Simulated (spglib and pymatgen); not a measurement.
## KNb(CuS2)2 structure problem

An unreduced description of a crystal follows.

```
CELL_PARAMETERS angstrom
     -8.83903    -2.62380     0.97499
     -4.13710     7.98218   -16.02514
      0.93437    -6.36059     7.12512
ATOMIC_POSITIONS crystal
  Cu 0.45146 0.07832 0.97208
  Cu 0.95146 0.57832 0.97208
  Cu 0.20146 0.95810 0.51424
  Cu 0.70146 0.24070 0.51424
  K  0.70146 0.27765 0.00602
  K  0.20146 0.41293 0.00602
  Nb 0.70146 0.73651 0.51438
  Nb 0.20146 0.46243 0.51438
  S  0.45387 0.95859 0.51784
  S  0.70146 0.89044 0.02030
  S  0.94905 0.46341 0.52748
  S  0.44905 0.74863 0.52748
  S  0.95387 0.24381 0.51784
  S  0.20146 0.59467 0.98854
  S  0.20146 0.81442 0.02030
  S  0.70146 0.07843 0.98854
```

Question: What is the symmetry of this crystal? Give space group, standard cell and sites.

Answer: Orthorhombic, point group mm2, Pearson symbol oS32; the primitive cell holds 16 atoms. Sites, in one of the equivalent choices of origin:

Space group Ama2 (No. 40); a = 7.430 Å, b = 18.375 Å, c = 5.546 Å, α = β = γ = 90.00°

```json
[
 {"atom": "K", "site": "4b", "symmetry": "m..", "x": "0.2500", "y": "0.3176", "z": "0.2458"},
 {"atom": "Nb", "site": "4b", "symmetry": "m..", "x": "0.2500", "y": "0.1130", "z": "0.5000"},
 {"atom": "Cu", "site": "4a", "symmetry": "..2", "x": "0.0000", "y": "0.0000", "z": "0.4789"},
 {"atom": "Cu", "site": "4b", "symmetry": "m..", "x": "0.2500", "y": "0.1087", "z": "0.9999"},
 {"atom": "S", "site": "4b", "symmetry": "m..", "x": "0.2500", "y": "0.0081", "z": "0.7371"},
 {"atom": "S", "site": "4b", "symmetry": "m..", "x": "0.2500", "y": "0.2120", "z": "0.7530"},
 {"atom": "S", "site": "8c", "symmetry": "1", "x": "0.5024", "y": "0.1074", "z": "0.2541"}
]
```

Coordinates from mp-1106233 of the Materials Project (computed, not measured). Worked out with spglib and pymatgen to 0.01 Å.
